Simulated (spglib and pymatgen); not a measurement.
```
CELL_PARAMETERS angstrom
      5.52027     0.00000     0.00000
      0.00000     3.46520     0.00000
     -0.02613     0.00000     6.52089
ATOMIC_POSITIONS crystal
  Co 0.64590 0.50000 0.93370
  Co 0.14040 0.50000 0.56570
  Co 0.36070 0.00000 0.06780
  Co 0.85130 0.00000 0.43430
  Co 0.03770 0.50000 0.16520
  Co 0.46060 0.00000 0.66620
  Co 0.97390 0.00000 0.83310
  Ni 0.52860 0.50000 0.33630
  P  0.25570 0.50000 0.87830
  P  0.75260 0.50000 0.62320
  P  0.75320 0.00000 0.11830
  P  0.23940 0.00000 0.37790
```

Task: What is the symmetry of this crystal? Give space group, standard cell and sites.

Result: Monoclinic, point group m, Pearson symbol mP12; the primitive cell holds 12 atoms. Sites, in one of the equivalent choices of origin:

Space group Pm (No. 6); a = 5.5203 Å, b = 3.4652 Å, c = 6.5209 Å, α = 90.00°, β = 90.23°, γ = 90.00°

```tsv
atom	site	symmetry	x	y	z
Co	1b	m	0.6459	0.5000	0.9337
Co	1b	m	0.1404	0.5000	0.5657
Co	1a	m	0.3607	0.0000	0.0678
Co	1a	m	0.8513	0.0000	0.4343
Co	1b	m	0.0377	0.5000	0.1652
Co	1a	m	0.4606	0.0000	0.6662
Co	1a	m	0.9739	0.0000	0.8331
Ni	1b	m	0.5286	0.5000	0.3363
P	1b	m	0.2557	0.5000	0.8783
P	1b	m	0.7526	0.5000	0.6232
P	1a	m	0.7532	0.0000	0.1183
P	1a	m	0.2394	0.0000	0.3779
```

Structure: Materials Project mp-1226111, relaxed with DFT. Analysis: spglib and pymatgen, 0.01 Å.
